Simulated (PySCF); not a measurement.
(Z)-4-aminobut-2-enenitrile (C4H6N2), SMILES N#C/C=C\CN.

Coordinates come from a B3LYP-D3(BJ)/def2-SVP optimisation. The values are those of a single conformer.

Two levels are set side by side: PBE/def2-TZVP (PySCF) and B3LYP/def2-TZVP (PySCF). Same geometry, gas phase. Differences are taken from unrounded values.

```tsv
quantity	PBE
orbital gap (eV)	3.53
highest occupied level (eV)	-5.98
lowest empty level (eV)	-2.45
dipole moment (D)	3.22
mean polarisability (bohr³)	63.3
```

These are the PBE values. What does B3LYP give? (An estimate is asked for; the answer gives what the named calculation found.)


| quantity | B3LYP | PBE minus B3LYP |
|---|---|---|
| orbital gap (eV) | 5.52 | -1.99 |
| highest occupied level (eV) | -7.24 | 1.26 |
| lowest empty level (eV) | -1.72 | -0.73 |
| dipole moment (D) | 3.26 | -0.04 |
| mean polarisability (bohr³) | 61.7 | 1.6 |

PBE's occupied levels lie high since its potential decays too fast outside the molecule; exact exchange lowers them and widens the gap. Differences between two approximate levels are no errors against the true value.

Rough cost on one machine, each run with all the roots and properties that it gave: B3LYP against PBE within a factor of 2.
